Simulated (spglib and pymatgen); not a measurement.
Input:

```
CELL_PARAMETERS angstrom
     -1.98873     1.98873     4.92980
      1.98873    -1.98873     4.92980
      1.98873     1.98873    -4.92980
ATOMIC_POSITIONS crystal
  Tb 0.00000 0.00000 0.00000
  Si 0.61915 0.61915 0.00000
  Si 0.38085 0.38085 0.00000
  Cu 0.75000 0.25000 0.50000
  Cu 0.25000 0.75000 0.50000
```

**Question.** Reduce this cell to its standard setting and name the space group.

**Answer.** Tetragonal, point group 4/mmm, Pearson symbol tI10; the primitive cell holds 5 atoms. Sites, in one of the equivalent choices of origin:

Space group I4/mmm (No. 139); a = b = 3.9775 Å, c = 9.8596 Å, α = β = γ = 90.00°

| atom | site | symmetry | x | y | z |
|---|---|---|---|---|---|
| Tb | 2a | 4/mmm | 0.0000 | 0.0000 | 0.0000 |
| Si | 4e | 4mm | 0.0000 | 0.0000 | 0.3809 |
| Cu | 4d | -4m2 | 0.0000 | 0.5000 | 0.2500 |

The structure is the DFT-relaxed one (GGA, GGA+U or r2SCAN) of Materials Project entry mp-3456. Analysis: spglib and pymatgen, 0.01 Å.
